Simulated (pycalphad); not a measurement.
CALPHAD calculation (pycalphad, COST 507 light-alloy database (1999)), 1 atm. These are 1990s assessments: newer ones move some temperatures and phases. Diffusion is slow at the low end, where real alloys seldom reach equilibrium.

**Question.** How does the equilibrium phase assembly of Mg-1.27Cu-9.48Zn (at.%) change on cooling from 1050 K to 350 K?

**Answer.** 
```csv
T (K),phases above,phases below
832.3,liquid,hcp + liquid
691.4,hcp + liquid,hcp + LAVES_C15 + liquid
678.2,hcp + LAVES_C15 + liquid,hcp + LAVES_C36 + liquid
641 ± 1,hcp + LAVES_C36 + liquid,hcp + LAVES_C36 + MGZN
377.1,hcp + LAVES_C36 + MGZN,hcp + MGZN
```
Changes were sought between steps of 20 K, so a narrower field can be missed.

Database names, with the compositions (at.%) that they take in these runs: LAVES_C15: Zn 44 Mg 34 Cu 23; LAVES_C36: Zn 51-54 Mg 33 Cu 12-16; MGZN: Mg 48 Zn 46 Cu 6.
